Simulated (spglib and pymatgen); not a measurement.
Ho$_{3}$AlC: cubic, a = 4.8381 Å, b = 4.8381 Å, c = 4.8381 Å, α = 90.00°, β = 90.00°, γ = 90.00°.

Question: Compute d for (313) and (120) and their interplanar angle.

Answer: d(313) = 1.110 Å, d(120) = 2.164 Å, angle between normals 59.1°; both lie in the zone [-6 3 5].

Question: Give the spacings of the planes (203) and (3 3 -1) and the angle between them.

Answer: d(203) = 1.342 Å, d(3 3 -1) = 1.110 Å, angle between normals 79.0°; both lie in the zone [-9 11 6].

Question: Give the spacings of the planes (132) and (1 -1 3) and the angle between them.

Answer: d(132) = 1.293 Å, d(1 -1 3) = 1.459 Å, angle between normals 71.2°; both lie in the zone [11 -1 -4].

Structure: Materials Project mp-29677, relaxed with DFT. By spglib and pymatgen, symprec 0.01 Å.
